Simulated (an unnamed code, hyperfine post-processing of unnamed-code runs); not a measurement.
## Hyperfine shifts in NaLi2MnPCO7 from spin-polarised DFT

How far does Mn shift the 7Li, 31P and 23Na resonances of NaLi2MnPCO7 at 340 K?

Calculated with the unnamed code; DFT, PBEsol+U, plane-wave PAW, default files (PAW set soft_2), collinear spin, scalar-relativistic.

Report form: the programs' logs are mostly left out.

### Step 1. The starting structure

The cell holds 26 atoms: 2 Mn, 2 P, 2 Na, 14 O, 2 C and 4 Li. Cell: a = 5.106 Å, b = 6.784 Å, c = 8.769 Å, α = 97.2°, β = 92.3°, γ = 90.6°.

The cell is a computed entry of the Materials Project; it need not be the form that is stable at ambient conditions. The atoms were relaxed beforehand at this level of theory at fixed cell, with all moments parallel.

### Step 2. Saturated spin state

With all Mn moments parallel, the spin density at each nucleus is that of the fully magnetised paramagnet. A Hubbard U holds the open shell closer to the ion than the plain functional does, which changes how much spin reaches the ligands.

File input.yaml:

```yaml
crystal:
  lattice:
    - [5.1055427691, 0.0, 0.0]
    - [-0.0730121961, 6.783190567, 0.0]
    - [-0.347467924, -1.1000205164, 8.6930871025]
  atoms:
    - { symbol: Mn, position: [0.2112406779, 0.2296487146, 0.3573121872], spin: 5.0 }
    - { symbol: Mn, position: [0.7887593221, 0.7703512854, 0.6426878128], spin: 5.0 }
    - { symbol: P, position: [0.2864008882, 0.7420099359, 0.4222457505] }
    - { symbol: P, position: [0.7135991118, 0.2579900641, 0.5777542495] }
    - { symbol: Na, position: [0.7466905653, 0.46733234, 0.225368011] }
    - { symbol: Na, position: [0.2533094347, 0.53266766, 0.774631989] }
    - { symbol: O, position: [0.8026905412, 0.2097756293, 0.4087853701] }
    - { symbol: O, position: [0.1973094588, 0.7902243707, 0.5912146299] }
[... 14 atom lines left out ...]
    - { symbol: Li, position: [0.7903458117, 0.9204723789, 0.304581341] }
    - { symbol: Li, position: [0.2096541883, 0.0795276211, 0.695418659] }
    - { symbol: Li, position: [0.3116041535, 0.8619086275, 0.1056688581] }
    - { symbol: Li, position: [0.6883958465, 0.1380913725, 0.8943311419] }
magnetization:
  spin_polarized: true
kpoints:
  mp_grid: { grid: [5, 4, 3] }
scf:
  lower_state_search: "off"
  occupations: { method: fermi_dirac, width: 0.02 }
hamiltonian:
  xc: pbesol
  hubbard: [{ species: Mn, l: d, u_eff: 3.9 }]
output:
  efg:
    contact_densities: true
    quadrupole_moments_barn: { Mn: 0.33, Na: 0.104, O: -0.02558, Li: -0.0401 }
  forces: false
  write_density: true
  write_potential: true
  elf: true
  volumetric_format: npy
```

Command:

```sh
> dft run input.yaml --threads 4 --pin off --max-ram 16384MiB --backend cpu --events-out ev --progress --plain --runs-dir out
```

The job ended after 81 s (4 threads of Arm Neoverse V1, shared host; peak memory 2.3 GiB).

The cell holds 10.00 μB on 2 Mn, so S = 2.50. The contact field is B = (2μ₀/3) μB ρ_s, 7.769 T for 1 e/Å³, and A_iso = γB/(2πS) sums over all ions. The valence part leaves out the polarisation of the shells that the files keep in the core (H has none; for Li and Na most or all inner electrons count as valence):

| site | atom | atoms in cell | links to Mn | field (T) | valence part (T) | A_iso (MHz) |
| --- | --- | --- | --- | --- | --- | --- |
| Li(1) | 23 | 2 | 2 Mn through links of 89° (2) and 107° (1) | 0.00402 | 0.00400 | 0.0266 |
| Li(2) | 25 | 2 | 1 Mn through links of 96° (2) | 0.0166 | 0.0162 | 0.110 |
| P | 3 | 2 | 4 Mn through links of 118 to 121° (2), 131° (1) and 144° (1) | 3.20 | 3.14 | 22.1 |
| Na | 5 | 2 | 3 Mn through links of 81 to 87° (3), 90° (1) and 115° (1) | -0.0105 | -0.00831 | -0.0472 |
| C | 21 | 2 | 1 Mn through links of 116° (1) | 0.253 | 0.284 | 1.08 |
| O(1) | 7 | 2 | bonded to 1 Mn at 2.16 Å | 2.84 | 3.10 | -6.56 |
| O(2) | 9 | 2 | bonded to 1 Mn at 2.09 Å | 2.51 | 2.77 | -5.79 |
| O(3) | 11 | 2 | bonded to 1 Mn at 2.11 Å | 3.56 | 3.79 | -8.22 |
| O(4) | 13 | 2 | bonded to 1 Mn at 2.21 Å | 3.45 | 3.65 | -7.97 |
| O(5) | 15 | 2 | bonded to 1 Mn at 2.13 Å | 2.19 | 2.35 | -5.06 |
| O(6) | 17 | 2 | nearest Mn at 3.01 Å | 0.281 | 0.344 | -0.650 |
| O(7) | 19 | 2 | no Mn within 3.2 Å | 0.164 | 0.198 | -0.379 |

Spin density in the ac plane at fractional y = 0.230, with atoms of Mn and P and O and C within 0.2 Å of it.

Ten even steps from '_' (0.0 e/Å³) to '@' (6.6 e/Å³), each cell a mean:
```
____________________________
____________________________
____________________________
____________________________
____________________________
____________________________
____________________________
____________________________
____________________________
____________________________
____________________________
____________________________
____________________________
____..::____________________
__..**%%--__________________
__..##@@--__________________
____::--..__________________
____________________________
____________________________
____________________________
____________________________
____________________________
____________________________
____________________________
```
Columns run along a (5.1 Å), rows up along c (8.8 Å). Atoms in or near the plane, at fractional coordinates: Mn at (0.21, 0.36), P at (0.71, 0.58), O at (0.80, 0.41), O at (0.41, 0.57), O at (0.97, 0.04), O at (0.32, 0.89), C at (0.21, 0.02).

### Step 3. Reversing single moments

Above the ordering point the moments are not free: their couplings set the Weiss constant, which scales every shift. Reversing one ion measures these couplings, and shows at once how much of each shift that ion sends.

input.yaml: that of step 2 with these lines changed.

```diff
@@ -6,4 +6,4 @@
   atoms:
-    - { symbol: Mn, position: [0.2112406779, 0.2296487146, 0.3573121872], spin: 5.0 }
-    - { symbol: Mn, position: [0.7887593221, 0.7703512854, 0.6426878128], spin: 5.0 }
+    - { symbol: Mn, position: [0.2112406779, 0.2296487146, 0.3573121872], spin: -4.1 }
+    - { symbol: Mn, position: [0.7887593221, 0.7703512854, 0.6426878128], spin: 4.1 }
     - { symbol: P, position: [0.2864008882, 0.7420099359, 0.4222457505] }
@@ -47,5 +47 @@
   forces: false
-  write_density: true
-  write_potential: true
-  elf: true
-  volumetric_format: npy
```

It took 1.9 min on 4 threads; peak memory 2.3 GiB.

The parallel state has -21341.7263 eV at zero smearing. Each flip reverses one ion with all its periodic images. It gives an energy and, by half the change of the contact field, the share of that set of ions in each shift at 340 K (ppm; atoms of one site can get unlike shares):

| atom reversed | energy (eV) | change (meV) | Li(1) | Li(2) | P | Na | C | O(1) | O(2) |
| --- | --- | --- | --- | --- | --- | --- | --- | --- | --- |
| Mn1 | -21341.7279 | -1.6 | -21 / 39 | 29 / 47 | 6220 / 8530 | -195 / 147 | 3.0 / 1160 | 259 / 12800 | 298 / 11300 |

In mean-field theory Θ = ΔE (S + 1) / (6 S k_B): Θ = -4 K. Couplings between an ion and its own images are missing, and in this cell images lie no farther than 1.2 times the shortest distance between magnetic ions, so couplings that may matter are lost and this Θ is not relied on. Θ = 0 is used for the shifts.

### Step 4. Other levels of theory

Spin transfer to the ligands hangs on how far the functional delocalises the open shell, so other levels show how much the fields depend on it.

Contact fields (T) with all moments parallel; times on 4 threads of Arm Neoverse V1, shared host. Each level takes the cutoff that its files ask for.

| level | moment (μB) | time | Li(1) | Li(2) | P | Na | C | O(1) |
| --- | --- | --- | --- | --- | --- | --- | --- | --- |
| PBEsol +U Mn 3.9 eV | 10.00 | 81 s | 0.00402 | 0.0166 | 3.20 | -0.0105 | 0.253 | 2.84 |
| LDA +U Mn 3 eV | 10.00 | 63 s | 0.00368 | 0.0181 | 3.22 | -0.00602 | 0.233 | 2.84 |
| r2SCAN | 10.00 | 2.3 min | -0.0133 | 0.00900 | 3.72 | -0.0254 | 0.305 | 4.25 |

### Step 5. Scaling to the paramagnet

The shift is δ = B · g μB (S + 1) / (3 k_B (T − Θ)) with g = 2; at 340 K and Θ = 0 K one tesla gives 4610 ppm. The anisotropy is a sum over point dipoles on the Mn ions, scaled alike; on atoms bound to Mn, spin in their own p shell adds an anisotropy that this leaves out.

| site | nucleus | δ_iso (ppm) | reduced anisotropy (ppm) | asymmetry |
| --- | --- | --- | --- | --- |
| Li(1) | 7Li | 19 | 842 | 0.73 |
| Li(2) | 7Li | 76 | 1280 | 0.22 |
| P | 31P | 14700 | -1100 | 0.18 |
| Na | 23Na | -48 | 599 | 0.78 |
| C | 13C | 1160 | 1990 | 0.03 |
| O(1) | 17O | 13100 | 5000 | 0.22 |
| O(2) | 17O | 11600 | 3750 | 0.20 |
| O(3) | 17O | 16400 | 4400 | 0.12 |
| O(4) | 17O | 15900 | 3700 | 0.09 |
| O(5) | 17O | 10100 | 4530 | 0.11 |
| O(6) | 17O | 1300 | 1780 | 0.06 |
| O(7) | 17O | 756 | 752 | 0.24 |

The reduced anisotropy is δ_zz − δ_iso, with zz the principal value farthest from δ_iso. The Weiss constant adds its own doubt: exchange couplings from semilocal functionals with a U can miss even their sign, and a Θ lower by 100 K would lower every shift by 23 %.

7Li MAS at 9.4 T (155.6 MHz), 20 kHz, 340 K; contact and dipolar shift alone, no orbital or quadrupolar part; the isotropic lines and the strongest sidebands, 30 of 36 lines. NMR lines, with heights relative to the strongest:

| position (ppm) | label | intensity |
| --- | --- | --- |
| -752.9 | Li(1) -6 | 10 |
| -695.0 | Li(2) -6 | 22 |
| -624.4 | Li(1) -5 | 28 |
| -566.4 | Li(2) -5 | 57 |
| -495.8 | Li(1) -4 | 56 |
| -437.8 | Li(2) -4 | 100 |
| -367.2 | Li(1) -3 | 65 |
| -309.2 | Li(2) -3 | 85 |
| -238.6 | Li(1) -2 | 75 |
| -180.7 | Li(2) -2 | 64 |
| -110.1 | Li(1) -1 | 82 |
| -52.1 | Li(2) -1 | 32 |
| 18.5 | Li(1) centre | 86 |
| 76.5 | Li(2) centre | 39 |
| 147.1 | Li(1) +1 | 66 |
| 205.0 | Li(2) +1 | 37 |
| 275.7 | Li(1) +2 | 32 |
| 333.6 | Li(2) +2 | 34 |
| 404.2 | Li(1) +3 | 54 |
| 462.2 | Li(2) +3 | 33 |
| 532.8 | Li(1) +4 | 52 |
| 590.8 | Li(2) +4 | 28 |
| 661.4 | Li(1) +5 | 38 |
| 719.3 | Li(2) +5 | 22 |
| 789.9 | Li(1) +6 | 19 |
| 847.9 | Li(2) +6 | 30 |
| 976.5 | Li(2) +7 | 33 |
| 1105.1 | Li(2) +8 | 26 |
| 1233.6 | Li(2) +9 | 15 |
| 1362.2 | Li(2) +10 | 7.3 |

31P MAS at 9.4 T (162.2 MHz), 20 kHz, 340 K; contact and dipolar shift alone, no orbital or quadrupolar part; lines under 1.5 % of the strongest are left out. NMR lines, with heights relative to the strongest:

| position (ppm) | label | intensity |
| --- | --- | --- |
| 13515.0 | P -10 | 2.6 |
| 13638.4 | P -9 | 6.9 |
| 13761.7 | P -8 | 15 |
| 13885.0 | P -7 | 25 |
| 14008.4 | P -6 | 33 |
| 14131.7 | P -5 | 27 |
| 14255.0 | P -4 | 27 |
| 14378.4 | P -3 | 22 |
| 14501.7 | P -2 | 43 |
| 14625.0 | P -1 | 35 |
| 14748.4 | P centre | 27 |
| 14871.7 | P +1 | 41 |
| 14995.0 | P +2 | 66 |
| 15118.4 | P +3 | 100 |
| 15241.7 | P +4 | 81 |
| 15365.0 | P +5 | 30 |
| 15488.4 | P +6 | 8.9 |
| 15611.7 | P +7 | 2.4 |

### Step 6. A run that failed

One trial run was spoilt on purpose (an unknown element).

input.yaml: that of step 3 with these lines changed.

```diff
@@ -6,4 +6,4 @@
   atoms:
-    - { symbol: Mn, position: [0.2112406779, 0.2296487146, 0.3573121872], spin: -4.1 }
-    - { symbol: Mn, position: [0.7887593221, 0.7703512854, 0.6426878128], spin: 4.1 }
+    - { symbol: Xx, position: [0.2112406779, 0.2296487146, 0.3573121872], spin: 5.0 }
+    - { symbol: Mn, position: [0.7887593221, 0.7703512854, 0.6426878128], spin: 5.0 }
     - { symbol: P, position: [0.2864008882, 0.7420099359, 0.4222457505] }
@@ -39,2 +39,3 @@
   occupations: { method: fermi_dirac, width: 0.02 }
+  max_iter: 100
 hamiltonian:
@@ -46,2 +47,2 @@
     quadrupole_moments_barn: { Mn: 0.33, Na: 0.104, O: -0.02558, Li: -0.0401 }
-  forces: false
+  forces: true
```

The job ended after 0.02 s (4 threads; peak memory 0.02 GiB).

The program refused it. It gives no fields.

### Step 7. Outcome

```
spin of Mn                                   : 2.50
Weiss constant, mean field (rough, not used) : -4 K
7Li contact shift at 340 K, Θ = 0 K          : 19, 76 ppm
31P contact shift at 340 K, Θ = 0 K          : 14700 ppm
23Na contact shift at 340 K, Θ = 0 K         : -48 ppm
13C contact shift at 340 K, Θ = 0 K          : 1160 ppm
17O contact shift at 340 K, Θ = 0 K          : 13100, 11600, 16400, 15900, 10100, 1300, 756 ppm
```

At 340 K the Mn moments shift 7Li on Li(1) by 19 ppm, 7Li on Li(2) by 76 ppm, 31P on P by 14700 ppm, 23Na on Na by -48 ppm, 13C on C by 1160 ppm and 17O on O(1) by 13100 ppm, scaled with a pure Curie law. No measured Weiss constant is at hand, and the one from single flips is too rough to scale with, so the shifts are given for a pure Curie law; each 30 K of Θ would move them by about 9 %. Over the levels shown that keep the moment, the field at Li(1) runs from -0.0133 T (r2SCAN) to 0.00402 T (PBEsol +U Mn 3.9 eV); among the sites in the table it changes sign at Li(1). On Li(1) the levels differ even in sign, so neither size nor sign of that shift is settled. The shift of Na is negative: the spin density at the nucleus is opposite to the Mn moments, the mark of spin polarisation outweighing delocalisation. All this holds only well above the ordering temperature and the strongest exchange, neither of which is computed. The orbital (chemical) shift and the pseudocontact shift from g anisotropy are not included. For anions bound to the magnetic ion the point-dipole anisotropy lacks the spin in their own p orbitals, and their lines are broad and relax fast. The dipole sum is for a spherical crystallite; bulk susceptibility, which broadens real lines, and quadrupolar couplings are left out.

[Logs are printed without paths, hosts, clocks, repeated set-up lines and the standing remarks that a program may print on its own settings, such as how far it seeks lower states.]

[Hosts, paths, dates, database ids (printed as entryN), source tags and the programs' standing remarks are cut or masked in the printed files.]
